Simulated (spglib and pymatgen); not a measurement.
The cell below is in an arbitrary setting: basis, origin, orientation and order of atoms are not standard.

```yaml
crystal:
  lattice:
    - [4.10400, -4.10400, 4.10400]
    - [4.10400, -4.10400, -4.10400]
    - [4.10400, 0.00000, 4.10400]
  atoms:
    - { symbol: F, position: [0.19907, 0.28929, 0.41559] }
    - { symbol: F, position: [0.44907, 0.53929, 0.91559] }
    - { symbol: F, position: [0.94907, 0.03929, 0.41559] }
    - { symbol: F, position: [0.69907, 0.78929, 0.41559] }
    - { symbol: F, position: [0.44907, 0.53929, 0.41559] }
    - { symbol: F, position: [0.94907, 0.03929, 0.91559] }
    - { symbol: Mo, position: [0.69907, 0.28929, 0.91559] }
    - { symbol: Mo, position: [0.19907, 0.78929, 0.91559] }
```

Task: Reduce this cell to its standard setting and name the space group.

Result: Cubic, point group m-3m, Pearson symbol cP4, ReO3 type structure; the primitive cell holds 4 atoms. Sites, in one of the equivalent choices of origin:

Space group Pm-3m (No. 221); a = b = c = 4.104 Å, α = β = γ = 90.00°

| atom | site | symmetry | x | y | z |
|---|---|---|---|---|---|
| Mo | 1a | m-3m | 0.0000 | 0.0000 | 0.0000 |
| F | 3d | 4/mm.m | 0.0000 | 0.0000 | 0.5000 |

The structure is the DFT-relaxed one (GGA, GGA+U or r2SCAN) of Materials Project entry mp-554201. Analysis: spglib and pymatgen, 0.01 Å.
